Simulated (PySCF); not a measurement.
Gas-phase reaction: GaBr3 + 2 GaH ⇌ 3 GaBr + H2

Computed with PySCF and rigid-rotor harmonic-oscillator thermochemistry at 1 bar. † marks an energy on the PBE0/def2-TZVP geometry and frequencies; other levels use their own. MP2 and CCSD(T) freeze the core. 6-31G* has spherical d functions here. All species are closed-shell singlets. Br, Ga: all electrons, no relativistic terms. GaH: computed as isolated molecules; such fragments, hydroxides, amides, oligomers or adducts are transient or little studied in the gas. MP2 isn't extrapolated to the basis-set limit. CCSD(T) isn't extrapolated to the basis-set limit.

```csv
level,"ΔH°(298 K), kJ"
BLYP/def2-TZVP†,-242
CCSD(T)/def2-SVP†,-154
CCSD(T)/def2-TZVPP†,?
HF/6-31G*,?
HF/def2-TZVP†,?
MP2/def2-TZVPP†,-161
PBE0/def2-TZVP,?
r2SCAN/def2-TZVP†,-183
LDA/def2-TZVP†,-178
```

Task: What belongs in the gaps?

Result: 
- CCSD(T)/def2-TZVPP†, ΔH°(298 K), kJ: -160
- HF/6-31G*, ΔH°(298 K), kJ: -172
- HF/def2-TZVP†, ΔH°(298 K), kJ: -163
- PBE0/def2-TZVP, ΔH°(298 K), kJ: -185
